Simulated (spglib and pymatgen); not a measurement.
Consider the following.

```
CELL_PARAMETERS angstrom
     -2.30355     2.30355     5.15777
      2.30355    -2.30355     5.15777
      2.30355     2.30355    -5.15777
ATOMIC_POSITIONS crystal
  Na 0.00000 0.00000 0.00000
  Na 0.75000 0.25000 0.50000
  Tb 0.25000 0.75000 0.50000
  Tb 0.50000 0.50000 0.00000
  O  0.27762 0.27762 0.00000
  O  0.02762 0.52762 0.50000
  O  0.47238 0.97238 0.50000
  O  0.72238 0.72238 0.00000
```

**Question.** Find the space group, the conventional cell and the occupied Wyckoff positions.

**Answer.** Tetragonal, point group 4/mmm, Pearson symbol tI16; the primitive cell holds 8 atoms. Sites, in one of the equivalent choices of origin:

Space group I4₁/amd, origin choice 1 (No. 141); a = 4.607 Å, b = 4.607 Å, c = 10.316 Å, α = 90.00°, β = 90.00°, γ = 90.00°

| atom | site | symmetry | x | y | z |
|---|---|---|---|---|---|
| Na | 4a | -4m2 | 0.0000 | 0.0000 | 0.0000 |
| Tb | 4b | -4m2 | 0.0000 | 0.0000 | 0.5000 |
| O | 8e | 2mm. | 0.0000 | 0.0000 | 0.2776 |

The structure is the DFT-relaxed one (GGA, GGA+U or r2SCAN) of Materials Project entry mp-6964. Analysis: spglib and pymatgen, 0.01 Å.
